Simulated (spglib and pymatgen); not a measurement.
The cell below is in an arbitrary setting: basis, origin, orientation and order of atoms are not standard.

```yaml
crystal:
  lattice:
    - [6.57348, -3.79520, 5.25005]
    - [6.57348, -3.79520, 0.00000]
    - [2.19116, 3.79520, 0.00000]
  atoms:
    - { symbol: Al, position: [0.58382, 0.29224, 0.69963] }
    - { symbol: Al, position: [0.58382, 0.79224, 0.19963] }
    - { symbol: Ba, position: [0.04149, 0.16790, 0.69963] }
    - { symbol: Ba, position: [0.04149, 0.66790, 0.19963] }
    - { symbol: Ge, position: [0.49521, 0.04752, 0.69963] }
    - { symbol: Ge, position: [0.49521, 0.54752, 0.19963] }
    - { symbol: H, position: [0.91536, 0.46070, 0.19963] }
    - { symbol: H, position: [0.91536, 0.96070, 0.69963] }
```

**Question.** Find the space group, the conventional cell and the occupied Wyckoff positions.

**Answer.** Trigonal, point group 3m, Pearson symbol hP4; the primitive cell holds 4 atoms. Sites, in one of the equivalent choices of origin:

Space group P3m1 (No. 156); a = b = 4.382 Å, c = 5.250 Å, α = β = 90.00°, γ = 120.00°

```
atom  site  symmetry       x       y       z
----  ----  --------  ------  ------  ------
Ba      1b       3m.  0.3333  0.6667  0.0990
Al      1a       3m.  0.0000  0.0000  0.6413
Ge      1c       3m.  0.6667  0.3333  0.5527
H       1a       3m.  0.0000  0.0000  0.9729
```

The structure is the DFT-relaxed one (GGA, GGA+U or r2SCAN) of Materials Project entry mp-1207108. Worked out with spglib and pymatgen to 0.01 Å.
